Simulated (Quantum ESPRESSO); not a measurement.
```yaml
crystal:
  lattice:
    - [0.00000, 4.19569, 4.19569]
    - [4.19569, 0.00000, 4.19569]
    - [4.19569, 4.19569, 0.00000]
  atoms:
    - { symbol: Tl, position: [0.25000, 0.25000, 0.25000] }
    - { symbol: Tl, position: [0.75000, 0.75000, 0.75000] }
    - { symbol: Si, position: [0.00000, 0.00000, 0.00000] }
    - { symbol: F, position: [0.79704, 0.79704, 0.20296] }
    - { symbol: F, position: [0.20296, 0.20296, 0.79704] }
    - { symbol: F, position: [0.20296, 0.79704, 0.79704] }
    - { symbol: F, position: [0.79704, 0.20296, 0.20296] }
    - { symbol: F, position: [0.79704, 0.20296, 0.79704] }
    - { symbol: F, position: [0.20296, 0.79704, 0.20296] }
```
The cell comes from the Materials Project (a computed structure). It is Tl2SiF6 in Fm-3m; whether this form has been observed was not checked. Stability against distortions was not tested. Forces on the atoms reach 0.25 eV/Å at this level.

A lattice sum over point charges, one formal value an element (Tl +1, Si +4, F -1), with no Sternheimer factor, costs far less than a self-consistent run. Taken along the main axis of each site's self-consistent tensor, it gives:

```
site                        V along that axis, point charges (a.u.)
--------------------------  ---------------------------------------
F (atoms 4, 5, 6, 7, 8, 9)                                    0.194
```

Question: How do the values of PBE PAW (JTH datasets; density from pw.x of a modified build of Quantum ESPRESSO, gradients reconstructed from it by a script) compare?

Answer: 
| site | Vzz, PAW (a.u.) | PAW over point charges |
|---|---|---|
| F | 1.102 | 5.7 |
  Cores are frozen. Against all-electron runs on small test molecules, this scheme's |Vzz| missed by −6 to +4 % (−29 % in KF) on F.
